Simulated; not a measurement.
System: TaH4, charge 1, multiplicity 1. The spin state was set by rule; other spins were not relaxed. 
Structure (B3LYP-D3(BJ)/def2-TZVP minimum search):
```xyz
5

Ta     0.0000     0.0000     0.0000
H      1.2596    -0.2521     1.1670
H     -1.2433     0.9912     0.6957
H     -0.6728    -1.5308    -0.4648
H      0.6565     0.7917    -1.3980
```
Charge +1, spin multiplicity 1.

Basis-set convergence of Hartree-Fock and CCSD(T) correlation energies (hartree) with the program. Cores are frozen in the correlated levels unless marked. Spin-orbit coupling is left out. Frozen are the shells of the preceding noble gas and the d and f shells that filled before the atom's block. In def2 rows, elements after Kr have scalar-relativistic effective core potentials.

```
basis        functions      E(HF)  E(corr, CCSD(T))
-----------  ---------  ---------  ----------------
def2-SVPD           67  -58.32434          -0.16843
def2-TZVPPD        127  -58.35002          -0.18631
def2-QZVPPD        216  -58.35231          -0.19187
```

Extrapolating the two largest sets (X = 3 and 4) as X^-3: E(corr) = (64·(-0.19187) - 27·(-0.18631))/37 = -0.1959 Eh, an estimate of the basis-set limit. The largest set recovers 97.9 % of it, the smallest 86.0 %.
